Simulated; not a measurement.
Time series of an NVE run of composition Si15As, cell Si60As4, first heated far above this temperature, then brought to it [in the run: it was liquid; density 2.55 g/cm³, volume +6 % from the start cell's]. These are PBE (plane waves, norm-conserving potentials) values and carry that method's errors. Free energies are counted from the first row's. On the run's last frame a denser k-mesh moved the forces by 0.092 eV/Å rms, the static pressure by 0.08 GPa and the free energy by 5 meV/atom, which is about how far such values are converged.

| t (fs) | F − F0 (eV) | E_kin (eV) | P (GPa) |
|---|---|---|---|
| 0.0 | 0.000 | 16.618 | 1.12 |
| 180.0 | -0.980 | 17.606 | -0.67 |
| 360.0 | 0.292 | 16.332 | 0.49 |
| 540.0 | -0.135 | 16.759 | -0.46 |
| 720.0 | -0.164 | 16.783 | 0.02 |
| 900.0 | 0.316 | 16.310 | 0.19 |
| 1080.0 | 0.560 | 16.062 | 0.70 |
| 1260.0 | -3.289 | 19.908 | -0.68 |
| 1440.0 | -2.002 | 18.619 | -0.21 |
| 1620.0 | 0.235 | 16.396 | -1.80 |
| 1800.0 | 0.805 | 15.818 | 0.23 |
| 1980.0 | -1.306 | 17.925 | 1.33 |
| 2160.0 | -0.836 | 17.450 | 1.13 |
| 2340.0 | -1.480 | 18.098 | -1.28 |
| 2520.0 | 0.028 | 16.599 | 1.71 |
| 2700.0 | -3.134 | 19.750 | -1.45 |
| 2880.0 | -0.753 | 17.373 | -1.11 |
| 3060.0 | -0.569 | 17.194 | 0.04 |
| 3240.0 | -1.345 | 17.968 | -0.54 |
| 3420.0 | -1.001 | 17.631 | 0.89 |
| 3600.0 | -0.830 | 17.442 | 0.63 |
| 3780.0 | 0.111 | 16.513 | -1.03 |
| 3960.0 | -0.738 | 17.360 | -1.09 |
| 4140.0 | -0.744 | 17.366 | -0.53 |
| 4320.0 | -2.189 | 18.811 | -0.45 |
| 4500.0 | -1.353 | 17.969 | -2.03 |
| 4680.0 | -1.397 | 18.023 | -1.22 |
| 4860.0 | -0.235 | 16.854 | -0.71 |
| 5040.0 | -0.919 | 17.537 | -0.49 |
| 5220.0 | -0.534 | 17.157 | -0.57 |
| 5400.0 | 0.172 | 16.451 | -0.59 |
| 5580.0 | -0.463 | 17.089 | -2.17 |
| 5760.0 | 0.604 | 16.021 | -2.00 |
| 5940.0 | 0.720 | 15.908 | -1.56 |

Q: Estimate the mean temperature and pressure of the run and judge its energy conservation.

A: With 3N − 3 = 189 degrees of freedom, T = 2⟨E_kin⟩/((3N − 3)k_B) = 2109 ± 16 K over all steps; mean pressure -0.28 ± 0.14 GPa; F + E_kin drifts by 0.00 meV/atom per ps, negligible against the kinetic energy of 272 meV/atom.
